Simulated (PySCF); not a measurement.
Gas-phase reaction: SnCl₂ + 2 H → SnH₂Cl₂

Energies from PySCF, thermal terms from the rigid-rotor harmonic-oscillator model, ideal gas at 1 bar. † marks an energy on the PBE0/def2-TZVP geometry and frequencies; other levels use their own. CCSD(T) freezes the core. Open shells (unrestricted): H (multiplicity 2); the rest are closed-shell singlets. B3LYP is the form with VWN-RPA correlation. Sn: scalar-relativistic def2 core potential, no spin-orbit coupling. SnH₂Cl₂: computed as isolated molecules; such fragments, hydroxides, amides, oligomers or adducts are transient or little studied in the gas. CCSD(T) isn't extrapolated to the basis-set limit; its ΔH°(298 K) is -398.4 kJ in def2-SVP and -411.3 kJ in def2-TZVPP. The harmonic model lacks anharmonicity and excited electronic states, which grow with temperature; levels with a mode under 35 cm⁻¹ are left out. Soft modes under 120 cm⁻¹ make the harmonic entropy rough for SnCl₂, SnH₂Cl₂.

```
level                ΔE electronic, kJ  ΔH°(298 K), kJ  ΔS°(298 K), J/K  ΔG°(2000 K), kJ
-------------------  -----------------  --------------  ---------------  ---------------
B3LYP/def2-TZVP†                  -409            -382             -221               80
CCSD(T)/def2-SVP†                 -425            -398             -221               64
CCSD(T)/def2-TZVPP†               -438            -411             -221               51
HF/def2-TZVP†                     -341            -314             -221              149
M06-2X/def2-TZVP†                 -428            -401             -221               62
PBE0/def2-TZVP                    -413            -386             -221               76
r2SCAN/def2-TZVP†                 -422            -395             -221               68
ωB97M-V/def2-TZVP†                -433            -406             -221               56
```
ΔH° is lowest at CCSD(T)/def2-TZVPP† and highest at HF/def2-TZVP†. No reference value is set beside these.
